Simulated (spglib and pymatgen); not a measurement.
# Ag$_{2}$AsS$_{2}$ in Pc

```cif
data_Ag16As8S16
_chemical_formula_sum 'Ag16 As8 S16'
_space_group_name_H-M_alt 'Pc'
_space_group_IT_number 7
_space_group_name_Hall 'P -2yc'
_cell_length_a 9.75737
_cell_length_b 13.19459
_cell_length_c 6.92834
_cell_angle_alpha 90.000
_cell_angle_beta 98.701
_cell_angle_gamma 90.000
loop_
_space_group_symop_operation_xyz
  'x, y, z'
  'x, -y, z+1/2'
loop_
_atom_site_label
_atom_site_type_symbol
_atom_site_symmetry_multiplicity
_atom_site_Wyckoff_symbol
_atom_site_fract_x
_atom_site_fract_y
_atom_site_fract_z
_atom_site_occupancy
Ag1 Ag 2 a 0.76290 0.40560 0.07950 1
Ag2 Ag 2 a 0.95870 0.08880 0.77630 1
Ag3 Ag 2 a 0.30670 0.09300 0.37540 1
Ag4 Ag 2 a 0.64220 0.10730 0.86970 1
Ag5 Ag 2 a 0.43330 0.60560 0.10160 1
Ag6 Ag 2 a 0.04010 0.20820 0.19320 1
Ag7 Ag 2 a 0.15980 0.49440 0.34860 1
Ag8 Ag 2 a 0.03760 0.68490 0.14350 1
As1 As 2 a 0.68640 0.68720 0.05940 1
As2 As 2 a 0.38330 0.31730 0.14890 1
As3 As 2 a 0.69300 0.16700 0.31480 1
As4 As 2 a 0.37370 0.17680 0.89260 1
S1 S 2 a 0.84340 0.41840 0.45130 1
S2 S 2 a 0.20680 0.08160 0.00360 1
S3 S 2 a 0.80930 0.74470 0.34680 1
S4 S 2 a 0.26720 0.24640 0.61010 1
S5 S 2 a 0.15360 0.36940 0.08940 1
S6 S 2 a 0.48810 0.56770 0.48110 1
S7 S 2 a 0.91020 0.10100 0.39680 1
S8 S 2 a 0.57160 0.06520 0.48840 1
```

### Question
Do the factor-group analysis of the Γ-point phonons.

### Answer
Point group m, 40 atoms in the primitive cell, 120 modes. Γ = 60A' + 60A''. Acoustic: 2A' + A''. IR active: 58A' + 59A''. Raman active: 58A' + 59A''. Silent: none. (Labels as in phonopy's character tables, standard setting.)

Structure: Materials Project mp-1197575, relaxed with DFT. (spglib and pymatgen; tolerance 0.01 Å.)
